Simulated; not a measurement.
A set of cells, compared by their density of states at the Fermi level.

Cell A: W (bcc, Im-3m), 1 atom in the cell; spin state with PBE: run without spin, k-point mesh 26×26×26 on the run's own vectors.
```xyz
1
Lattice="-1.5919 1.5919 1.5919 1.5919 -1.5919 1.5919 1.5919 1.5919 -1.5919" Properties=species:S:1:pos:R:3 pbc="T T T"
W      0.0000     0.0000     0.0000
```

Cell B: W (fcc, Fm-3m), 1 atom in the cell; this is a structure built by hand that this text hasn't matched to a measured one; spin state with PBE: run without spin, k-point mesh 26×26×26 on the run's own vectors.
```
W
1.0
    0.00000     2.01887     2.01887
    2.01887     0.00000     2.01887
    2.01887     2.01887     0.00000
W
1
Cartesian
  0.00000   0.00000   0.00000
```

Plane-wave PAW calculations with the program, its PAW set soft_1, cutoff 420 eV, 500 eV for r2SCAN. The structures are at rest with PBE; other levels are single points on them. Neutral cells; Fermi-Dirac smearing of at most 0.10 eV in the solids, energies taken to zero width. The lattices are those relaxed with PBE, so at other levels the solids can be strained, which adds to the spread. The runs are scalar-relativistic, without spin-orbit coupling. A dispersion term ran beside these levels; it doesn't touch the electrons. Both spins, broadened by a Gaussian of 0.2 eV on the run's mesh.

Problem. What does PBE give for the density of states at the Fermi level of each cell (states/eV per atom)?

Solution. 
| system | PBE |
|---|---|
| A | 0.47 |
| B | 1.2 |

With PBE the value of B exceeds that of A by 0.73 states/eV per atom.

Problem. How do the other levels compare?

Solution. 
```csv
cell,r2SCAN
A,0.41
B,1.2
```

With r2SCAN the value of B exceeds that of A by 0.79 states/eV per atom.
